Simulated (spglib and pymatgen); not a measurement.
Space group P6/mmm (No. 191); a = b = 5.494 Å, c = 3.649 Å, α = β = 90.00°, γ = 120.00°

| atom | site | symmetry | x | y | z |
|---|---|---|---|---|---|
| Tb | 1a | 6/mmm | 0.0000 | 0.0000 | 0.0000 |
| Si | 2c | -6m2 | 0.3333 | 0.6667 | 0.0000 |
| Rh | 3g | mmm | 0.5000 | 0.5000 | 0.5000 |

Q: List all atoms of the conventional cell.

A: 6 atoms, in fractional coordinates:

```csv
atom,x,y,z
Tb,0.0000,0.0000,0.0000
Si,0.3333,0.6667,0.0000
Si,0.6667,0.3333,0.0000
Rh,0.0000,0.5000,0.5000
Rh,0.5000,0.0000,0.5000
Rh,0.5000,0.5000,0.5000
```

Structure: Materials Project mp-754875, relaxed with DFT. Worked out with spglib and pymatgen to 0.01 Å.
